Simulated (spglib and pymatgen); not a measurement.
Simulated powder pattern, Cu Kα, λ = 1.54184 Å (kinematic, ideal powder, no thermal factors, no anomalous dispersion; the 14 strongest lines at most, above 1 %, up to 2θ = 90°):

```csv
2θ (°),I/Imax (%)
24.83,16
32.25,72
35.45,41
38.38,100
41.16,59
42.03,68
44.56,53
47.08,33
57.53,15
58.19,19
62.27,34
65.59,17
69.42,16
73.16,17
```

Task: Which structure gives this pattern?
A. SmGa2Ni3, P-62m (No. 189), a = b = 8.7722 Å, c = 4.0665 Å, α = β = 90.00°, γ = 120.00°
B. Sm4Ga16Co3, P4/mmm (No. 123), a = b = 6.0280 Å, c = 11.1336 Å, α = β = γ = 90.00°
C. Sm3(GaNi3)2, Im-3m (No. 229), a = b = c = 8.9231 Å, α = β = γ = 90.00°
D. Sm3Si2Ni, Pnma (No. 62), a = 11.5586 Å, b = 4.1732 Å, c = 11.5555 Å, α = β = γ = 90.00°

Result: A, SmGa2Ni3, P-62m (No. 189), a = b = 8.7722 Å, c = 4.0665 Å, α = β = 90.00°, γ = 120.00°

Other candidates: Sm3Si2Ni, DFT-relaxed, Materials Project mp-617312; Sm4Ga16Co3, DFT-relaxed, Materials Project mp-570441; Sm3(GaNi3)2, DFT-relaxed, Materials Project mp-504614.

The structure is the DFT-relaxed one (GGA, GGA+U or r2SCAN) of Materials Project entry mp-1219054. (spglib and pymatgen; tolerance 0.01 Å.)
